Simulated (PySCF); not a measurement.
Gas-phase reaction: TaCl5 + NH3 ⇌ TaCl4NH2 + HCl

Computed with PySCF and rigid-rotor harmonic-oscillator thermochemistry at 1 bar. † marks an energy on the PBE0/def2-TZVP geometry and frequencies; other levels use their own. MP2 and CCSD(T) freeze the core. All species are closed-shell singlets. B3LYP is the form with VWN-RPA correlation. Ta: scalar-relativistic def2 core potential, no spin-orbit coupling. TaCl4NH2: computed as isolated molecules; such fragments, hydroxides, amides, oligomers or adducts are transient or little studied in the gas. MP2 isn't extrapolated to the basis-set limit. CCSD(T) isn't extrapolated to the basis-set limit.

```
level              ΔH°(298 K), kJ
-----------------  --------------
B3LYP/def2-TZVP†               17
BLYP/def2-TZVP†                 ?
CCSD(T)/def2-SVP†               ?
MP2/def2-TZVPP†                 ?
PBE/def2-SVP                    ?
PBE/def2-TZVP†                 22
PBE0/def2-QZVP†                19
r2SCAN/def2-TZVP†              20
LDA/def2-TZVP†                 16
```

Fill in the missing entries.


- BLYP/def2-TZVP†, ΔH°(298 K), kJ: 20
- CCSD(T)/def2-SVP†, ΔH°(298 K), kJ: 2
- MP2/def2-TZVPP†, ΔH°(298 K), kJ: 16
- PBE/def2-SVP, ΔH°(298 K), kJ: 17
